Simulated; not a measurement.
Job for the program: R-CCSD(T)/def2-SVP on F5ORe (SMILES [O]=[Re]([F])([F])([F])([F])[F]). Elements past Kr take the def2 small-core potentials; no spin–orbit coupling.

Input for the program:
```yaml
crystal:
  periodic: [false, false, false]
  atoms:
    - {symbol: Re, position_ang: [0.10986293, -0.00023023, 0.00017721]}
    - {symbol: O, position_ang: [1.79486151, -0.00390468, 0.00292370]}
    - {symbol: F, position_ang: [-1.78032384, 0.00383048, -0.00281660]}
    - {symbol: F, position_ang: [-0.02717456, 1.83561844, 0.00098167]}
    - {symbol: F, position_ang: [-0.03513935, -1.83547168, -0.00116590]}
    - {symbol: F, position_ang: [-0.03409432, -0.00099183, 1.83549809]}
    - {symbol: F, position_ang: [-0.02819237, 0.00114951, -1.83559816]}
basis:
  gaussian:
    orbitals: def2-SVP
magnetization: {spin_polarized: false}
correlation: {method: ccsd_t, electrons: outside_noble_gas}
scf: {lower_state_search: off}
```

Question: Predict the final total energy.

Answer: -650.5578 hartree (reference determinant -649.0784, T1 diagnostic 0.024).

Question: How many basis functions does it have, and what does it roughly cost on one machine?

Answer: 116 functions; very roughly 40 core-seconds.
